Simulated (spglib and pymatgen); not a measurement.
CaBi6(PO5)4 in P-1

Space group P-1 (No. 2); a = 6.989 Å, b = 7.703 Å, c = 9.319 Å, α = 107.08°, β = 93.52°, γ = 112.48°

```json
[
 {"atom": "Ca", "site": "1c", "symmetry": "-1", "x": "0.0000", "y": "0.5000", "z": "0.0000"},
 {"atom": "Bi", "site": "2i", "symmetry": "1", "x": "0.1907", "y": "0.1965", "z": "0.6774"},
 {"atom": "Bi", "site": "2i", "symmetry": "1", "x": "0.3360", "y": "0.6317", "z": "0.5134"},
 {"atom": "Bi", "site": "2i", "symmetry": "1", "x": "0.4332", "y": "0.2904", "z": "0.0847"},
 {"atom": "P", "site": "2i", "symmetry": "1", "x": "0.3408", "y": "0.8894", "z": "0.2518"},
 {"atom": "P", "site": "2i", "symmetry": "1", "x": "0.9486", "y": "0.2337", "z": "0.2389"},
 {"atom": "O", "site": "2i", "symmetry": "1", "x": "0.5520", "y": "0.5277", "z": "0.3625"},
 {"atom": "O", "site": "2i", "symmetry": "1", "x": "0.8513", "y": "0.0009", "z": "0.1675"},
 {"atom": "O", "site": "2i", "symmetry": "1", "x": "0.3459", "y": "0.8121", "z": "0.0794"},
 {"atom": "O", "site": "2i", "symmetry": "1", "x": "0.7749", "y": "0.3145", "z": "0.2404"},
 {"atom": "O", "site": "2i", "symmetry": "1", "x": "0.4827", "y": "0.1247", "z": "0.6480"},
 {"atom": "O", "site": "2i", "symmetry": "1", "x": "0.1091", "y": "0.3286", "z": "0.1457"},
 {"atom": "O", "site": "2i", "symmetry": "1", "x": "0.0537", "y": "0.2976", "z": "0.4102"},
 {"atom": "O", "site": "2i", "symmetry": "1", "x": "0.3647", "y": "0.1088", "z": "0.3059"},
 {"atom": "O", "site": "2i", "symmetry": "1", "x": "0.1206", "y": "0.7478", "z": "0.2701"},
 {"atom": "O", "site": "2i", "symmetry": "1", "x": "0.6824", "y": "0.5911", "z": "0.0953"}
]
```

### Question
Decompose the zone-centre vibrations into irreducible representations and say which are IR or Raman active.

### Answer
Point group -1, 31 atoms in the primitive cell, 93 modes. Γ = 45Ag + 48Au. Acoustic: 3Au. IR active: 45Au. Raman active: 45Ag. Silent: none. (Labels as in phonopy's character tables, standard setting.)

### Question
State what symmetry allows for the dielectric, piezoelectric and elastic tensors.

### Answer
- Point group: -1
- Centre of inversion: yes
- Chiral (Sohncke) group: no
- Spontaneous polarisation: forbidden
- Dielectric tensor: 6 independent; non-zero ε11, ε22, ε33, ε23, ε13, ε12
- Piezoelectric tensor: all zero
- Elastic tensor: 21 independent; non-zero C11, C12, C13, C14, C15, C16, C22, C23, C24, C25, C26, C33, C34, C35, C36, C44, C45, C46, C55, C56, C66

(Cartesian frame: a along x, b in the xy plane; Voigt indices.)

The structure is the DFT-relaxed one (GGA, GGA+U or r2SCAN) of Materials Project entry mp-556615. Worked out with spglib and pymatgen to 0.01 Å.
